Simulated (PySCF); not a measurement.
Gas-phase reaction: 2 BBr₃ + 2 Cl₂ = 3 Br₂ + 2 BCl₂

Method: PySCF energies (xtb for GFN2) plus ideal-gas RRHO corrections (1 bar). † marks an energy on the PBE0/def2-TZVP geometry and frequencies; other levels use their own. MP2 and CCSD(T) freeze the core. Open shells (unrestricted): BCl₂ (multiplicity 2); the rest are closed-shell singlets. GFN2 has no spin-polarisation term. Br: all electrons, no relativistic terms. MP2 isn't extrapolated to the basis-set limit. CCSD(T) isn't extrapolated to the basis-set limit.

| level | ΔH°(298 K), kJ |
|---|---|
| CCSD(T)/def2-SVP† | 422 |
| CCSD(T)/def2-TZVPP† | 461 |
| GFN2-xTB | 416 |
| M06-2X/def2-TZVP† | … |
| MP2/def2-SVP† | … |
| MP2/def2-TZVPP† | 496 |
| PBE/def2-TZVP† | … |
| PBE0/def2-QZVP† | … |

### Question
What belongs in the gaps?

### Answer

- M06-2X/def2-TZVP†, ΔH°(298 K), kJ: 427
- MP2/def2-SVP†, ΔH°(298 K), kJ: 453
- PBE/def2-TZVP†, ΔH°(298 K), kJ: 418
- PBE0/def2-QZVP†, ΔH°(298 K), kJ: 417
